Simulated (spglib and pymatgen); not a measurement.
An unreduced description of a crystal follows.

```xyz
10
Lattice="-8.7971 1.4426 16.0468 -21.2767 7.2867 27.3927 -11.9024 2.0031 13.1508" Properties=species:S:1:pos:R:3 pbc="T T T"
Ge   -17.9114     3.5397    24.9503
Ge   -16.8671     4.1232    20.7762
Ge   -24.6537     6.1624    32.6878
Li   -31.1923     8.7058    40.1915
Sb   -32.3175     8.1538    44.4584
Te   -20.1178     5.3877    24.5068
Te   -35.6538     9.4516    48.2871
Te   -13.4466     2.7926    16.8508
Te   -27.8640     7.4111    36.3719
Te   -21.1182     4.7871    28.6305
```

Problem. Find the space group, the conventional cell and the occupied Wyckoff positions.

Solution. Trigonal, point group 3m, Pearson symbol hR10; the primitive cell holds 10 atoms. Sites, in one of the equivalent choices of origin:

Space group R3m, hexagonal axes (No. 160); a = b = 4.2830 Å, c = 53.0338 Å, α = β = 90.00°, γ = 120.00°

| atom | site | symmetry | x | y | z |
|---|---|---|---|---|---|
| Li | 3a | 3m | 0.0000 | 0.0000 | 0.1047 |
| Ge | 3a | 3m | 0.0000 | 0.0000 | 0.2984 |
| Ge | 3a | 3m | 0.0000 | 0.0000 | 0.8988 |
| Ge | 3a | 3m | 0.0000 | 0.0000 | 0.4981 |
| Sb | 3a | 3m | 0.0000 | 0.0000 | 0.7017 |
| Te | 3a | 3m | 0.0000 | 0.0000 | 0.0001 |
| Te | 3a | 3m | 0.0000 | 0.0000 | 0.6028 |
| Te | 3a | 3m | 0.0000 | 0.0000 | 0.2033 |
| Te | 3a | 3m | 0.0000 | 0.0000 | 0.8025 |
| Te | 3a | 3m | 0.0000 | 0.0000 | 0.4031 |

The structure is the DFT-relaxed one (GGA, GGA+U or r2SCAN) of Materials Project entry mp-1222357. (spglib and pymatgen; tolerance 0.01 Å.)
